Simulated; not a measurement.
# Structural relaxation of random alloy of the hcp Co-W line, x = 0.0625 (64 atoms), part 2 of 4

Wanted: the relaxed structure of random alloy of the hcp Co-W line, x = 0.0625 (64 atoms) and its electronic structure.

Kohn-Sham DFT, PBE, PAW (set soft_2), plane waves.

The cell: 4 W and 60 Co. The host structure and its lattice constant were typed by rule, without a check against the phase diagram. Spin–orbit coupling is left out.

So far. Step 2 (Single point at the start): The r.m.s. force component of 0.37 eV/Å sets the starting point.

### 3. Cell and atoms relaxed

The cell is relaxed with the atoms, since the starting lattice needn't suit this functional.

Contents of input.yaml:

```yaml
crystal:
  lattice:
    - [10.03308, 0.0, 0.0]
    - [-5.01654, 8.6889, 0.0]
    - [0.0, 0.0, 8.16962]
  atoms:
    [... the 64 atom lines of step 2 ...]
magnetization:
  spin_polarized: true
kpoints:
  mp_grid: { grid: [2, 2, 2] }
hamiltonian:
  xc: pbe
scf:
  occupations: { method: fermi_dirac, width: 0.1 }
  lower_state_search: "off"
output:
  forces: true
relax:
  f_tol: 0.04
  max_steps: 150
  cell: {}
```

On the command line:

```sh
$ dft run input.yaml --threads 6 --pin off --max-ram 76800MiB --backend cuda --events-out ev --progress --plain --runs-dir out
```

Numbers of over 12 decimals in the logs are rounded to 6 here.

The log of the run:

```text
[...]
GPU FFT provider: cuFFT
GPU libraries: cuBLAS 13.8.2, cuFFT 12.4.0, cuSOLVER 12.3.4
Crystal: 64 atoms, lattice volume = 712.198 Å³
Basis set: ecut = 420 eV, 13863 PW (Γ), exchange–correlation on 144×144×120 points (8 copies of the dense FFT grid, shifted against one another)
Bands: 707, of which v1, the nominal top of the filled ones, is band 538 counted from 1 (537 counted from 0)
Symmetry: 1 space group operations
[...]
k-points: 8
[...]
Starting moments: Σ|m| = 102 μB on 60 of 64 sites
[...]
GPU buffer pool allocated for 311040 grid points (all kernels)
[...]
SCF iter   1: F=—  HF=-349132.298817 eV  |F-HF|=—  |Δ(HF+E_count)|=         —  Δρ=1.11e-1 (↑5.89e-2 ↓1.11e-1)  dr2=6.32e2  dr2_m=9.12e0  M=80.250 μB ∫|m|=84.321 μB  β_m=0.30  ethr=3.10e-3  ⟨swp⟩=4.0  Hψ=33173  notcnv=0  defer=920
[...]
SCF iter  35: F=-349106.695672 eV  HF=-349106.695672 eV  |F-HF|=2.73e-8  |Δ(HF+E_count)|=   3.20e-9  Δρ=1.66e-6 (↑1.26e-6 ↓1.66e-6)  dr2=3.21e-8  dr2_m=5.59e-9  M=83.437 μB ∫|m|=95.665 μB  ethr=9.29e-12  ⟨swp⟩=2.0  Hψ=21254  notcnv=0
SCF 1 converged in 35 iterations: F = -349106.695672 eV  dr2 = 3.21e-8
[...]
relax step   1: F+E_penalty+E_count = -349106.69567224 eV  Δ(F+E_penalty+E_count) = +0.000e0 eV  max|allowed force component| = 1.503e0 eV/Å  Δτ_max = 0.0000 Å  P = +0.761 GPa  Ω = 712.198 Å³  (35 SCF iters, dr2 threshold 1.00e-7 eV, accepted)
[...]
relax step   2: F+E_penalty+E_count = -349107.37042699 eV  Δ(F+E_penalty+E_count) = -6.748e-1 eV  max|allowed force component| = 6.280e-1 eV/Å  Δτ_max = 0.0681 Å  P = -0.261 GPa  Ω = 713.178 Å³  energy of the carried Pulay correction = -1.021e-3 eV  (18 SCF iters, dr2 threshold 6.40e-6 eV, accepted)
[...]
relax step   3: F+E_penalty+E_count = -349107.65918590 eV  Δ(F+E_penalty+E_count) = -2.888e-1 eV  max|allowed force component| = 6.557e-2 eV/Å  Δτ_max = 0.0615 Å  P = +1.892 GPa  Ω = 704.795 Å³  energy of the carried Pulay correction = +7.761e-3 eV  (22 SCF iters, dr2 threshold 6.40e-6 eV, accepted)
[...]
relax step   4: F+E_penalty+E_count = -349107.69198508 eV  Δ(F+E_penalty+E_count) = -3.280e-2 eV  max|allowed force component| = 1.734e-2 eV/Å  Δτ_max = 0.0079 Å  P = -0.040 GPa  Ω = 710.969 Å³  energy of the carried Pulay correction = +1.283e-3 eV  (15 SCF iters, dr2 threshold 6.40e-6 eV, accepted)
[...]
relax step   5: F+E_penalty+E_count = -349107.69226733 eV  Δ(F+E_penalty+E_count) = -2.822e-4 eV  max|allowed force component| = 1.417e-3 eV/Å  Δτ_max = 0.0018 Å  P = +0.005 GPa  Ω = 710.829 Å³  energy of the carried Pulay correction = +1.430e-3 eV  (18 SCF iters, dr2 threshold 7.71e-9 eV, accepted)
[...]
relax step   6: F+E_penalty+E_count = -349107.69038739 eV  Δ(F+E_penalty+E_count) = +1.880e-3 eV  max|allowed force component| = 1.411e-3 eV/Å  Δτ_max = 0.0000 Å  P = +0.005 GPa  Ω = 710.829 Å³  stress off target by 1.12e-2 GPa  SCF on the basis re-selected at this cell (its energy is not comparable with the rows above)  (11 SCF iters)
basis re-selected at this cell: Δ(F+E_penalty+E_count) = +1.880e-3 eV, ΔP = -0.000 GPa vs the last step (what re-selecting the basis moved, of the pressure what is left beyond the Pulay correction that the steps carried, after the strain that the cell walked since its last selection, [...]
SCF converged after 11 iterations
Magnetization: 82.9804 μB (579.4902 up, 496.5098 down)
Absolute magnetization: 95.5398 μB (∫|ρ↑−ρ↓|, with the PAW one-centre terms)
[...]
Per-site moments (μB) at R_I (Å): [(-0.381848, 1.032306), (0.907244, 1.021620), (1.464705, 1.013770), (1.064566, 1.010878), (1.481542, 1.013846), [...]
Free energy (F): -349107.690387 eV
[...]
Internal energy: -349105.548232 eV  (E = F + TS)
E sigma→0 (E₀):  -349106.619310 eV
Entropy (-TS):   -2.142155 eV (-33.471 meV/atom)
Fermi energy:    19.133022 eV
[...]
--- Forces (eV/Å), atoms counted from 1 ---
  atom   1  W      0.00031574     0.00052444    -0.00057313
  atom   2  Co     0.00071117    -0.00004815     0.00055511
  atom   3  Co    -0.00081824     0.00013817    -0.00034349
  atom   4  Co    -0.00004373    -0.00038023     0.00104706
  atom   5  Co     0.00013006     0.00005388    -0.00036146
  atom   6  Co     0.00030218     0.00012233     0.00044055
  atom   7  Co     0.00004690     0.00038074    -0.00036718
  atom   8  Co     0.00015813     0.00036480    -0.00009942
  atom   9  Co    -0.00008917     0.00033640    -0.00007392
  atom  10  Co    -0.00035423    -0.00024335    -0.00002429
  atom  11  Co    -0.00069778    -0.00050758    -0.00037378
  atom  12  Co    -0.00076241     0.00086120     0.00023719
  atom  13  Co     0.00069649    -0.00085441    -0.00000375
  atom  14  Co    -0.00007766     0.00020271    -0.00017504
[...]
atom  63  Co     0.00050338     0.00021674    -0.00016071
  atom  64  Co    -0.00020073     0.00010075     0.00004231
  max |Σ_I F_I| component: 1.27e-6 eV/Å
--- Stress (GPa, compression-positive) ---
        0.010217      -0.000886       0.002617
       -0.000886       0.009724      -0.000028
        0.002617      -0.000028      -0.005817
  P = ⅓ Tr σ = 0.0047 GPa (0.047 kbar)
--- Band table (eV; the first three rows and the last of 16) ---
[...]
--- Relaxed structure (5 steps of the walk, 5 accepted, 1 SCFs on fresh bases) ---
  F+E_penalty+E_count = -349107.69038739 eV   max|allowed force component| = 1.411e-3 eV/Å   (the final SCF, on the basis selected at the relaxed cell)
  cell:  # Å, volume = 710.8289 Å³
    - [10.062901, -0.00349516, -0.00399494]
    - [-5.034477, 8.710349, -0.014065]
    - [-0.00325295, -0.015102, 8.111385]
  atoms:
    - { symbol: W, position: [0.000120027, 0.999101, 1.001642] }
    - { symbol: Co, position: [0.080781, 0.168123, 0.252824] }
    - { symbol: Co, position: [-0.00517726, 0.994765, 0.500947] }
    - { symbol: Co, position: [0.077868, 0.167708, 0.752605] }
[...]
- { symbol: Co, position: [0.829224, 0.914502, 0.747282] }
```

The job ended after 39 s (1 × NVIDIA H100 80GB HBM3 with 6 threads of AMD EPYC 7R13 (Zen 3), shared host; peak memory 1.7 GiB; 2.2 min of CPU time).

That memory is the host's; the program planned up to 21.8 GiB on the GPU.

The program notes that the band table was not solved further than the SCF left it.

The steps of the relaxation:

```
step  energy less that of the first step (eV)  largest force component (eV/Å)  pressure (GPa)  volume (Å³)
   1                                   0.0000                          1.5031            0.76       712.20
   2                                  -0.6748                          0.6280           -0.26       713.18
   3                                  -0.9635                          0.0656            1.89       704.80
   4                                  -0.9963                          0.0173           -0.04       710.97
   5                                  -0.9966                          0.0014            0.01       710.83
  6*                                  -0.9947                          0.0014            0.00       710.83
```

Relaxation steps marked * repeat the geometry before them on a plane-wave basis chosen anew for their cell, so energy and pressure can jump there.

| cell as run | before | after | change |
| --- | --- | --- | --- |
| a (Å) | 10.033 | 10.063 | +0.3 % |
| b (Å) | 10.033 | 10.061 | +0.3 % |
| c (Å) | 8.170 | 8.111 | -0.7 % |
| α (°) | 90.00 | 90.16 | +0.2 % |
| β (°) | 90.00 | 90.05 | +0.1 % |
| γ (°) | 120.00 | 120.05 | +0.0 % |
| volume (Å³/atom) | 11.13 | 11.11 | -0.2 % |

The atoms that moved most (Å, as changes of fractional coordinates times the final cell):

| atom | dx | dy | dz | length |
| --- | --- | --- | --- | --- |
| W22 | 0.006 | 0.051 | -0.098 | 0.110 |
| W23 | -0.009 | -0.081 | 0.063 | 0.103 |
| Co41 | 0.052 | 0.043 | -0.074 | 0.101 |
| Co42 | -0.010 | 0.088 | -0.030 | 0.094 |
| Co16 | 0.048 | -0.014 | -0.076 | 0.091 |
| Co24 | 0.031 | 0.071 | 0.041 | 0.088 |
| Co4 | -0.055 | -0.020 | 0.062 | 0.086 |
| Co26 | 0.037 | 0.050 | -0.053 | 0.082 |

The relaxation changed the energy by -15.5 meV/atom, and atoms moved by 0.053 Å r.m.s., 0.11 Å at most.

### 4. Local order after relaxation

Bonds before and after, by the cutoffs listed below:

```csv
pair,bonds before,bonds after,mean before (Å),mean after (Å),spread before (Å),spread after (Å)
Co-Co,337,337,2.506,2.500,0.026,0.031
Co-W,46,46,2.506,2.534,0.032,0.036
W-W,1,1,2.529,2.730,0.000,0.000
```

Density 9.98 g/cm³, 11.11 Å³ an atom.

g(r), total and by pair (bins of 0.1 Å):

| r (Å) | total | Co-Co | Co-W | W-W |
| --- | --- | --- | --- | --- |
| 2.35 | 0.00 | 0.00 | 0.00 | 0.00 |
| 2.45 | 8.85 | 9.71 | 2.69 | 0.00 |
| 2.55 | 7.95 | 7.15 | 14.20 | 0.00 |
| 2.65 | 0.08 | 0.09 | 0.00 | 0.00 |
| 2.75 | 0.04 | 0.00 | 0.00 | 9.52 |
| 2.85 | 0.00 | 0.00 | 0.00 | 0.00 |
| 2.95 | 0.00 | 0.00 | 0.00 | 0.00 |
| 3.05 | 0.00 | 0.00 | 0.00 | 0.00 |
| 3.15 | 0.00 | 0.00 | 0.00 | 0.00 |
| 3.25 | 0.00 | 0.00 | 0.00 | 0.00 |
| 3.35 | 0.00 | 0.00 | 0.00 | 0.00 |
| 3.45 | 0.41 | 0.31 | 1.18 | 0.00 |
| 3.55 | 3.33 | 3.44 | 2.65 | 0.00 |
| 3.65 | 0.48 | 0.45 | 0.71 | 0.00 |
| 3.75 | 0.00 | 0.00 | 0.00 | 0.00 |
| 3.85 | 0.00 | 0.00 | 0.00 | 0.00 |
| 3.95 | 0.12 | 0.10 | 0.31 | 0.00 |
| 4.05 | 0.79 | 0.82 | 0.57 | 0.00 |
| 4.15 | 0.16 | 0.15 | 0.27 | 0.00 |
| 4.25 | 0.71 | 0.69 | 0.91 | 0.00 |
| 4.35 | 6.89 | 6.93 | 6.61 | 7.56 |
| 4.45 | 0.80 | 0.80 | 0.83 | 0.00 |
| 4.55 | 0.01 | 0.00 | 0.12 | 0.00 |
| 4.65 | 0.11 | 0.01 | 0.76 | 3.24 |
| 4.75 | 3.89 | 4.08 | 2.60 | 0.00 |
| 4.85 | 0.60 | 0.56 | 0.81 | 3.04 |
| 4.95 | 0.53 | 0.51 | 0.57 | 2.86 |
| 5.05 | 1.53 | 1.51 | 1.67 | 2.75 |
| 5.15 | 0.08 | 0.10 | 0.00 | 0.00 |
| 5.25 | 0.00 | 0.00 | 0.00 | 0.00 |
| 5.35 | 0.00 | 0.00 | 0.00 | 0.00 |
| 5.45 | 0.00 | 0.00 | 0.00 | 0.00 |
| 5.55 | 1.18 | 1.20 | 1.14 | 0.00 |
| 5.65 | 2.16 | 2.15 | 2.37 | 0.00 |
| 5.75 | 0.02 | 0.01 | 0.07 | 0.00 |
| 5.85 | 0.18 | 0.13 | 0.61 | 0.00 |
| 5.95 | 2.56 | 2.68 | 1.60 | 3.99 |
| 6.05 | 0.34 | 0.26 | 0.90 | 1.92 |
| 6.15 | 1.23 | 1.21 | 1.43 | 0.00 |
| 6.25 | 1.33 | 1.40 | 0.85 | 0.00 |
| 6.35 | 0.25 | 0.19 | 0.76 | 0.00 |
| 6.45 | 2.02 | 2.07 | 1.70 | 0.00 |
| 6.55 | 0.82 | 0.77 | 1.21 | 1.64 |
| 6.65 | 4.05 | 4.05 | 4.16 | 0.00 |

Bonds by pair of elements; cutoffs follow the first minimum of g(r), held within bounds set by covalent radii, and pairs that aren't listed don't count as bonded:

| pair A-B | cutoff (Å) | bonds | mean length (Å) | spread (Å) | shortest (Å) | B about A | A about B |
| --- | --- | --- | --- | --- | --- | --- | --- |
| Co-Co | 2.98 | 337 | 2.5 | 0.031 | 2.44 | 11.2 | 11.2 |
| Co-W | 2.98 | 46 | 2.53 | 0.036 | 2.45 | 0.767 | 11.5 |
| W-W | 3.05 | 1 | 2.73 | 0 | 2.73 | 0.5 | 0.5 |

How many atoms have how many bonded neighbours:

```
element  mean  12
     Co    12  60
      W    12   4
```

With the cutoffs above, all Co atoms have 12 and all W atoms have 12 bonded neighbours.

(Continued in part 3 of 4.)

[Logs are printed without paths, hosts, clocks, repeated set-up lines and the standing remarks that a program may print on its own settings, such as how far it seeks lower states.]

[Hosts, paths, dates, database ids (printed as entryN), source tags and the programs' standing remarks are cut or masked in the printed files.]
